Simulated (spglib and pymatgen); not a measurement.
Film: La3Co2Sn7, Cmmm (No. 65), a = 4.6040 Å, b = 27.7424 Å, c = 4.6313 Å, α = β = γ = 90.00°.

Substrate: Cu, Fm-3m (No. 225), a = b = c = 3.5774 Å, α = β = γ = 90.00°; face (111).

Q: How well do low-index faces of La3Co2Sn7 match Cu (111)? Give a small common cell within about 3 % in length and 1 % in angle.

A: This is not unique; one that fits is lattice matching after Zur and McGill, cells up to 250 Å², about 3 % in length and 1 % in angle, strain as put on the film; geometry alone, chemistry at the interface ignored.

```csv
film face,film meshes,substrate meshes,area (Å²),side 1 (Å),side 2 (Å),angle (°),strain 1 (%),strain 2 (%)
(100),none,–,–,–,–,–,–,–
(010),8,31,171.8,6.69,25.67,88.9,+2.5,-1.7
(001),none,–,–,–,–,–,–,–
(110),none,–,–,–,–,–,–,–
```

Cu: The structure is the DFT-relaxed one (GGA, GGA+U or r2SCAN) of Materials Project entry mp-30.

The structure is the DFT-relaxed one (GGA, GGA+U or r2SCAN) of Materials Project entry mp-11356. (spglib and pymatgen; tolerance 0.01 Å.)
